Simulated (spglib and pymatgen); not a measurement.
Space group P6₃/mmc (No. 194); a = b = 6.6661 Å, c = 5.1538 Å, α = β = 90.00°, γ = 120.00°

```csv
atom,site,symmetry,x,y,z
Dy,2d,-6m2,0.6667,0.3333,0.2500
Mg,6h,mm2,0.1628,0.3256,0.2500
```

**Question.** Generate every atomic position in the conventional cell.

**Answer.** 8 atoms, in fractional coordinates:

```json
[
 {"atom": "Dy", "x": "0.3333", "y": "0.6667", "z": "0.7500"},
 {"atom": "Dy", "x": "0.6667", "y": "0.3333", "z": "0.2500"},
 {"atom": "Mg", "x": "0.1628", "y": "0.3256", "z": "0.2500"},
 {"atom": "Mg", "x": "0.1628", "y": "0.8372", "z": "0.2500"},
 {"atom": "Mg", "x": "0.3256", "y": "0.1628", "z": "0.7500"},
 {"atom": "Mg", "x": "0.6744", "y": "0.8372", "z": "0.2500"},
 {"atom": "Mg", "x": "0.8372", "y": "0.1628", "z": "0.7500"},
 {"atom": "Mg", "x": "0.8372", "y": "0.6744", "z": "0.7500"}
]
```

The structure is the DFT-relaxed one (GGA, GGA+U or r2SCAN) of Materials Project entry mp-1183817. Analysis: spglib and pymatgen, 0.01 Å.
